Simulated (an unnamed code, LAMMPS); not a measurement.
**A faulty run on Al2O3 with crystalline order left by the classical run (155 atoms)**

Program: the unnamed code. The cell: 62 Al and 93 O.

Input file input.yaml:

```yaml
crystal:
  lattice:
    - [11.6041, 0.0, 0.0]
    - [0.0, 11.6041, 0.0]
    - [0.0, 0.0, 11.6041]
  atoms:
    - { symbol: Al, position: [0.65499, 0.2939, 0.50163] }
    - { symbol: Al, position: [0.72357, 0.22273, 0.01758] }
    - { symbol: Al, position: [0.77202, 0.03779, 0.86618] }
    - { symbol: Al, position: [0.65736, 0.97354, 0.11189] }
    - { symbol: Al, position: [0.00908, 0.39387, 0.57835] }
    - { symbol: Al, position: [0.48205, 0.50672, 0.70734] }
    - { symbol: Al, position: [0.48673, 0.23284, 0.91953] }
    - { symbol: Al, position: [0.20288, 0.84809, 0.97004] }
    - { symbol: Al, position: [0.17599, 0.29775, 0.24795] }
    - { symbol: Al, position: [0.01322, 0.87108, 0.48796] }
    - { symbol: Al, position: [0.96584, 0.10639, 0.17744] }
    - { symbol: Al, position: [0.76277, 0.01977, 0.61092] }
    - { symbol: Al, position: [0.99412, 0.94558, 0.7825] }
    - { symbol: Al, position: [0.26401, 0.38502, 0.64823] }
    - { symbol: Al, position: [0.28947, 0.0911, 0.81997] }
    - { symbol: Al, position: [0.37488, 0.99455, 0.56854] }
    - { symbol: Al, position: [0.21413, 0.84328, 0.69023] }
    - { symbol: Al, position: [0.41101, 0.98545, 0.03117] }
    [... 131 atom lines left out ...]
    - { symbol: O, position: [0.626, 0.28127, 0.91226] }
    - { symbol: O, position: [0.9591, 0.50265, 0.1029] }
    - { symbol: O, position: [0.51918, 0.32912, 0.44228] }
    - { symbol: O, position: [0.55922, 0.51347, 0.57315] }
    - { symbol: O, position: [0.67862, 0.01951, 0.74731] }
    - { symbol: O, position: [0.83589, 0.17147, 0.84077] }
kpoints:
  mp_grid: { grid: [1, 1, 1] }
hamiltonian:
  xc: pbe
scf:
  occupations: { method: fixed }
  max_iter: 60
output:
  forces: true
magnetization:
  spin_polarized: true
  initial_magnetization: 1
```

Launch:

```sh
dft run input.yaml --threads 4 --pin off --max-ram 8192MiB --backend cpu --events-out ev --progress --plain --runs-dir out
```

Log:

```text
Error: inconsistent input (scf.occupations.method, magnetization): a σ = 0 step fill (method: fixed, or a smearing width below the step floor) with no hard lock on the total moment puts the same N_el/2 bands in each spin channel, which gives a total moment of zero, but the starting moments sum to +1.0000 μB; [...]
```

The job ended after 0.05 s (4 threads of Arm Neoverse V1, shared host; peak memory 0.069 GiB).

**Question.** What is wrong with this input, and how is it mended?

An impossible spin: magnetization.initial_magnetization = 1 and magnetization.spin_polarized = true.

The fix is to take out magnetization.initial_magnetization and take out magnetization.spin_polarized.

The program refused it before any cycle.

[Logs are printed without paths, hosts, clocks, repeated set-up lines and the standing remarks that a program may print on its own settings, such as how far it seeks lower states.]

[Hosts, paths, dates, database ids (printed as entryN), source tags and the programs' standing remarks are cut or masked in the printed files.]
